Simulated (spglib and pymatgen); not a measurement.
```yaml
crystal:
  lattice:
    - [6.11257, 0.00000, 0.00000]
    - [-3.05629, 5.29364, 0.00000]
    - [0.00000, 0.00000, 12.55353]
  atoms:
    - { symbol: Ti, position: [0.00000, 0.00000, 0.75000] }
    - { symbol: Ti, position: [0.00000, 0.00000, 0.25000] }
    - { symbol: Ti, position: [0.66667, 0.33333, 0.75000] }
    - { symbol: Ti, position: [0.33333, 0.66667, 0.25000] }
    - { symbol: Cl, position: [0.66655, 0.68608, 0.13815] }
    - { symbol: Cl, position: [0.33345, 0.31392, 0.86185] }
    - { symbol: Cl, position: [0.31392, 0.98047, 0.13815] }
    - { symbol: Cl, position: [0.68608, 0.01953, 0.86185] }
    - { symbol: Cl, position: [0.01953, 0.33345, 0.13815] }
    - { symbol: Cl, position: [0.98047, 0.66655, 0.86185] }
    - { symbol: Cl, position: [0.31392, 0.33345, 0.36185] }
    - { symbol: Cl, position: [0.68608, 0.66655, 0.63815] }
    - { symbol: Cl, position: [0.01953, 0.68608, 0.36185] }
    - { symbol: Cl, position: [0.98047, 0.31392, 0.63815] }
    - { symbol: Cl, position: [0.66655, 0.98047, 0.36185] }
    - { symbol: Cl, position: [0.33345, 0.01953, 0.63815] }
```

Compute the reciprocal basis b1, b2, b3 (a_i·b_j = 2π δ_ij).

rows in 1/Å:
```
1.0279  0.5935  0.0000
0.0000  1.1869  0.0000
0.0000  0.0000  0.5005
```

Zone volume 0.6107 Å⁻³.

Reduce the Γ-centred 6×6×3 Monkhorst–Pack mesh by symmetry and time reversal: how many points are left?

17 of 108.

Give a standard band path and its points in this reciprocal basis.

Several could match; the one computed here: the path of Hinuma et al. (seekpath, lattice type hP1): Γ–M, M–K, K–Γ, Γ–A, A–L, L–H, H–A, L–M, H–K, K–H_2.

```tsv
point	k1	k2	k3
Γ	0.0000	0.0000	0.0000
M	0.5000	0.0000	0.0000
K	0.3333	0.3333	0.0000
A	0.0000	0.0000	0.5000
L	0.5000	0.0000	0.5000
H	0.3333	0.3333	0.5000
H_2	0.3333	0.3333	-0.5000
```

Structure: Materials Project mp-567330, relaxed with DFT. By spglib and pymatgen, symprec 0.01 Å.
